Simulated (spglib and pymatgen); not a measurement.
## Ba₃Li₂V₂Cl₄O₇: one structure

Ba3Li2V2Cl4O7: monoclinic, a = 16.3419 Å, b = 5.8821 Å, c = 14.6086 Å, α = 90.00°, β = 90.52°, γ = 90.00°.

Question: Compute d for (213) and (-1 3 2) and their interplanar angle.

Answer: d(213) = 3.400 Å, d(-1 3 2) = 1.882 Å, angle between normals 46.6°; both lie in the zone [-1 -1 1].

Question: Compute d for (0 2 -1) and (-2 3 -1) and their interplanar angle.

Answer: d(0 2 -1) = 2.883 Å, d(-2 3 -1) = 1.890 Å, angle between normals 13.8°; both lie in the zone [124].

Question: Compute d for (-1 2 -1) and (3 -1 0) and their interplanar angle.

Answer: d(-1 2 -1) = 2.838 Å, d(3 -1 0) = 3.997 Å, angle between normals 141.7°; both lie in the zone [-1 -3 -5].

The structure is the DFT-relaxed one (GGA, GGA+U or r2SCAN) of Materials Project entry mp-581188. Analysis: spglib and pymatgen, 0.01 Å.
